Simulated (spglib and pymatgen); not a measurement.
**PrCuSn: a form to analyse**

Space group P6₃/mmc (No. 194); a = b = 4.541 Å, c = 8.107 Å, α = β = 90.00°, γ = 120.00°

```
atom  site  symmetry       x       y       z
----  ----  --------  ------  ------  ------
Pr      2a      -3m.  0.0000  0.0000  0.0000
Cu      2c      -6m2  0.3333  0.6667  0.2500
Sn      2d      -6m2  0.6667  0.3333  0.2500
```

Question: Which lines does a powder of this crystal give with neutron radiation (λ = 1.5401 Å)?

Answer: Simulated powder pattern, neutron, λ = 1.5401 Å (kinematic, ideal powder, no thermal factors, coherent scattering alone; the 30 strongest lines at most, above 1 %, up to 2θ = 90°):

```tsv
2θ (°)	d (Å)	I/Imax (%)	hkl
21.90	4.053	22	(0002)
22.59	3.932	4.1	(1 0 -1 0)
25.14	3.538	1.9	(1 0 -1 1)
31.67	2.822	100	(1 0 -1 2)
39.65	2.270	85	(1 1 -2 0)
44.66	2.027	23	(0004)
45.75	1.981	34	(1 1 -2 2)
46.11	1.966	1.1	(2 0 -2 0)
50.61	1.801	1.9	(1 0 -1 4)
51.61	1.769	42	(2 0 -2 2)
61.24	1.512	82	(1 1 -2 4)
62.41	1.486	1.3	(2 1 -3 0)
66.14	1.411	1.2	(2 0 -2 4)
66.99	1.395	56	(2 1 -3 2)
69.49	1.351	2.9	(0006)
71.96	1.311	33	(3 0 -3 0)
74.12	1.278	25	(1 0 -1 6)
76.26	1.247	16	(3 0 -3 2)
79.96	1.199	1.9	(2 1 -3 4)
83.09	1.161	14	(1 1 -2 6)
85.43	1.135	27	(2 2 -4 0)
87.50	1.114	21	(2 0 -2 6)
88.80	1.101	53	(3 0 -3 4)
89.57	1.093	13	(2 2 -4 2)
```

Coordinates from mp-1018893 of the Materials Project (computed, not measured). By spglib and pymatgen, symprec 0.01 Å.
